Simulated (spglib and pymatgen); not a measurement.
## Bi(BO2)3 in Pca2₁

Space group Pca2₁ (No. 29); a = 18.445 Å, b = 4.456 Å, c = 4.285 Å, α = β = γ = 90.00°

```tsv
atom	site	symmetry	x	y	z
B	4a	1	0.4275	0.3280	0.3560
B	4a	1	0.0017	0.1753	0.3828
B	4a	1	0.2872	0.3648	0.3309
Bi	4a	1	0.6622	0.1572	0.3047
O	4a	1	0.0180	0.1280	0.0288
O	4a	1	0.4397	0.6387	0.4310
O	4a	1	0.3540	0.2422	0.4652
O	4a	1	0.2883	0.6909	0.3379
O	4a	1	0.4318	0.2629	0.0253
O	4a	1	0.2760	0.2528	0.0116
```

**Question.** Decompose the zone-centre vibrations into irreducible representations and say which are IR or Raman active.

**Answer.** Point group mm2, 40 atoms in the primitive cell, 120 modes. Γ = 30A1 + 30A2 + 30B1 + 30B2. Acoustic: A1 + B1 + B2. IR active: 29A1 + 29B1 + 29B2. Raman active: 29A1 + 30A2 + 29B1 + 29B2. Silent: none. (Labels as in phonopy's character tables, standard setting.)

Structure: Materials Project mp-554718, relaxed with DFT. Worked out with spglib and pymatgen to 0.01 Å.
